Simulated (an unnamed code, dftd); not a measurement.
Reaction: C3H9O+ (SMILES CC[OH+]C) → C3H9O+ (SMILES CC(C)[OH2+])
Each species at its own B3LYP-D3(BJ)/def2-TZVP minimum (unnamed code), one conformer.

Wanted: isomerisation energy (electronic), in kcal/mol. Open shells are spin-unrestricted; no spin-orbit coupling. Correlated methods leave the cores frozen. No relativity. Double hybrids freeze cores in their MP2 part.

| level | program | isomerisation energy (kcal/mol) |
|---|---|---|
| HF/cc-pVTZ | unnamed code | -6.0 |
| PBE/def2-TZVPD | unnamed code | -9.3 |
| B3LYP-D3(BJ)/def2-TZVPD | unnamed code + dftd3 | -7.9 |
| B3LYP/def2-TZVPD | unnamed code | -7.3 |
| PBE0-D4/def2-TZVPD | unnamed code + dftd4 | -9.4 |
| r2SCANh-D4/def2-TZVPD | unnamed code + dftd4 | -9.7 |
| CAM-B3LYP/def2-TZVPD | unnamed code | -7.4 |
| wB97X-V/def2-TZVPD | unnamed code | -8.0 |
| B2PLYP-D3(BJ)/def2-TZVPD | unnamed code + dftd3 | -8.1 |
| B2GP-PLYP-D3(BJ)/def2-TZVPD | unnamed code + dftd3 | -8.2 |
| CCSD(T)/cc-pVDZ | unnamed code | -8.7 |
| CCSDT(Q)/cc-pVDZ | unnamed code | -8.7 |
